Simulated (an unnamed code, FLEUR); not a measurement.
An unnamed-code input for a self-consistent single point of FeSi2 (P1, 3 atoms in the cell) (DFT, LDA (PW92), plane waves, PAW files made with PBE):

Input for the unnamed code:
```yaml
# FeSi2
crystal:
  lattice:
    - [2.67941000, 0.00000000, 0.00000000]
    - [0.00000000, 2.67941000, 0.00000000]
    - [0.00000000, 0.00000000, 5.10487000]
  atoms:
    - { symbol: Fe, position_ang: [0.01619971, 0.02135490, 0.07722647] }
    - { symbol: Si, position_ang: [1.38514243, 1.42189590, 3.64969107] }
    - { symbol: Si, position_ang: [1.27806785, 1.23615920, 1.37795245] }
kpoints:
  mp_grid: { grid: [9, 9, 5] }
hamiltonian:
  xc: lda
  pseudopotentials: { paw: { folder: ./paw }, kind: paw }
scf:
  occupations: { method: gaussian, width: 0.1 eV }
output:
  forces: true
  eigenvalues: true
  stress: true
```

Problem. Give the FLEUR input for the same structure, mesh, smearing and functional.

Solution. One input that does it (others would too):

Input of the input generator:

```
FeSi2
&input film=f /
2.6794100000 0.0000000000 0.0000000000
0.0000000000 2.6794100000 0.0000000000
0.0000000000 0.0000000000 5.1048700000
1.8897261246
1.0 1.0 1.0

3
26 0.0060460000 0.0079700000 0.0151280000
14 0.5169580000 0.5306750000 0.7149430000
14 0.4769960000 0.4613550000 0.2699290000

&comp jspins=1 /
&exco xctyp='pz' /
&kpt div1=9 div2=9 div3=5 /
&end /
```

```xml
<?xml version="1.0" encoding="UTF-8" standalone="no"?>
<fleurInput fleurInputVersion="0.39">
   <comment>
      FeSi2                                                                                               
   </comment>
   <calculationSetup>
      <cutoffs Kmax="4.5" Gmax="22.5" GmaxXC="22.5" numbands="0"/>
      <scfLoop itmax="100" minDistance="0.00001" maxIterBroyd="40" imix="Anderson" alpha="0.05" precondParam="0.0" spinf="2.0"/>
      <coreElectrons ctail="T" frcor="F" kcrel="0" coretail_lmax="0"/>
      <xcFunctional name="pz" relativisticCorrections="F"/>
      <magnetism jspins="1"/>
      <soc l_soc="F" theta="0.0" phi="0.0" spav="F"/>
      <expertModes spex="0" secvar="F"/>
      <geometryOptimization l_f="T" forcealpha="1.0" forcemix="BFGS" epsdisp="0.00001" epsforce="0.00001"/>
      <ldaU l_linMix="F" mixParam="0.05" spinf="1.0"/>
   </calculationSetup>
   <cell>
      <bzIntegration valenceElectrons="40.0" mode="gauss" fermiSmearingEnergy="0.00367493">
         <kPointListSelection listName="default-1"/>
         <!-- k-points included here -->
         <xi:include xmlns:xi="http://www.w3.org/2001/XInclude" href="kpts.xml"> </xi:include>
      </bzIntegration>
      <!-- symmetry operations included here -->
      <xi:include xmlns:xi="http://www.w3.org/2001/XInclude" href="sym.xml"> </xi:include>
      <bulkLattice scale="1.0">
         <bravaisMatrix>
            <row-1>    5.0633510755144853     0.0000000000000000     0.0000000000000000</row-1>
            <row-2>    0.0000000000000000     5.0633510755144853     0.0000000000000000</row-2>
            <row-3>    0.0000000000000000     0.0000000000000000     9.6468062016868021</row-3>
         </bravaisMatrix>
      </bulkLattice>
   </cell>
   <atomSpecies>
      <species name="Iron (Fe)" element="Fe" atomicNumber="26">
         <mtSphere radius="2.02" gridPoints="671" logIncrement="0.018"/>
         <atomicCutoffs lmax="8" lnonsphr="6"/>
         <electronConfig flipSpins="F">
            <coreConfig>(1s1/2) (2s1/2) (2p1/2) (2p3/2)</coreConfig>
            <valenceConfig>(3s1/2) (3p1/2) (3p3/2) (4s1/2) (3d3/2) (3d5/2)</valenceConfig>
            <stateOccupation state="(3d3/2)" spinUp="1.2" spinDown="1.2"/>
            <stateOccupation state="(3d5/2)" spinUp="1.8" spinDown="1.8"/>
         </electronConfig>
         <energyParameters s="4" p="4" d="3" f="4"/>
         <lo type="SCLO" l="0" n="3" eDeriv="0"/>
         <lo type="SCLO" l="1" n="3" eDeriv="0"/>
         <lo type="SCLO" l="1" n="3" eDeriv="1"/>
         <lo type="SCLO" l="2" n="3" eDeriv="2"/>
         <lo type="SCLO" l="3" n="4" eDeriv="2"/>
      </species>
      <species name="Silicon (Si)" element="Si" atomicNumber="14">
         <mtSphere radius="1.79" gridPoints="593" logIncrement="0.019"/>
         <atomicCutoffs lmax="7" lnonsphr="5"/>
         <electronConfig flipSpins="F">
            <coreConfig>(1s1/2)</coreConfig>
            <valenceConfig>(2s1/2) (2p1/2) (2p3/2) (3s1/2) (3p1/2) (3p3/2)</valenceConfig>
            <stateOccupation state="(3p1/2)" spinUp="0.3333333333333" spinDown="0.3333333333333"/>
            <stateOccupation state="(3p3/2)" spinUp="0.6666666666667" spinDown="0.6666666666667"/>
         </electronConfig>
         <energyParameters s="3" p="3" d="3" f="4"/>
         <lo type="SCLO" l="0" n="2" eDeriv="0"/>
         <lo type="SCLO" l="1" n="2" eDeriv="0"/>
         <lo type="SCLO" l="2" n="3" eDeriv="2"/>
         <lo type="SCLO" l="3" n="4" eDeriv="2"/>
      </species>
   </atomSpecies>
   <atomGroups>
      <atomGroup species="Iron (Fe)">
         <relPos label="                   1">.0060460000 .0079700000 .0151280000</relPos>
         <force calculate="T" relaxXYZ="TTT"/>
      </atomGroup>
      <atomGroup species="Silicon (Si)">
         <relPos label="                   2">-.4830420000 -.4693250000 -.2850570000</relPos>
         <force calculate="T" relaxXYZ="TTT"/>
      </atomGroup>
      <atomGroup species="Silicon (Si)">
         <relPos label="                   3">.4769960000 .4613550000 .2699290000</relPos>
         <force calculate="T" relaxXYZ="TTT"/>
      </atomGroup>
   </atomGroups>
   <output dos="F" band="F" slice="F">
      <checks vchk="F" cdinf="F"/>
      <bandDOS minEnergy="-.5*Htr" maxEnergy="0.5*Htr" sigma="0.015" storeEVData="T"/>
      <vacuumDOS vacdos="F" integ="F" star="F" nstars="0" locx1="0.0" locy1="0.0" locx2="0.0" locy2="0.0" nstm="0" tworkf="0.0"/>
      <unfoldingBand unfoldBand="F" supercellX="1" supercellY="1" supercellZ="1"/>
      <plotting iplot="0" polar="F">
         <plot TwoD="T" vec1="  1.0  0.0  0.0" vec2="  0.0  1.0  0.0" vec3="  0.0  0.0  1.0" zero="  0.0  0.0  0.0" file="plot"/>
      </plotting>
      <chargeDensitySlicing numkpt="0" minEigenval="0.0" maxEigenval="0.0" nnne="0" pallst="F"/>
      <specialOutput eonly="F"/>
      <magneticCircularDichroism mcd="F" energyLo="-10.0" energyUp="0.0"/>
   </output>
  <!-- We include the file relax.xml here to enable relaxations (see documentation) -->
  <xi:include xmlns:xi="http://www.w3.org/2001/XInclude" href="relax.xml"> <xi:fallback/> </xi:include>
</fleurInput>
```

Basis settings and potentials, where a program has them, do not carry over. This input uses DFT, LDA (Perdew-Zunger), all-electron FLAPW (FLEUR), scalar-relativistic valence. LDA parametrisations can differ slightly between programs.

The starting cell comes from a database of computed structures (which also holds hypothetical and non-ambient phases and stackings), without a prior relaxation at this level. Its atoms were displaced at random from the sites of space group no. 123.
